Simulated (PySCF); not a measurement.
Gas-phase reaction: 3 CH₂NH + HCN ⇌ 4 N + C₄H₁₀ (n-butane)

Energies from PySCF (xtb for GFN2), thermal terms from the rigid-rotor harmonic-oscillator model, ideal gas at 1 bar. † marks an energy on the PBE0/def2-TZVP geometry and frequencies; other levels use their own. 6-31G* has spherical d functions here. Open shells (unrestricted): N (multiplicity 4); the rest are closed-shell singlets. GFN2 has no spin-polarisation term. B3LYP is the form with VWN-RPA correlation. CH₂NH: computed as isolated molecules; such fragments, hydroxides, amides, oligomers or adducts are transient or little studied in the gas.

B3LYP/6-31G* gives ΔH°(298 K) = 1326 kJ.

Task: What do M06-2X/def2-TZVP†, PBE/def2-SVP, GFN2-xTB give?

Result: M06-2X/def2-TZVP†: 1348 kJ; PBE/def2-SVP: 1508 kJ; GFN2-xTB: 2686 kJ. For scale, ΔH°(298 K) is 1326 kJ at this level, 1377 kJ at ωB97M-V/def2-TZVP†, and runs from 300 to 2686 kJ over the 18 levels computed († marks an energy on the PBE0/def2-TZVP geometry).
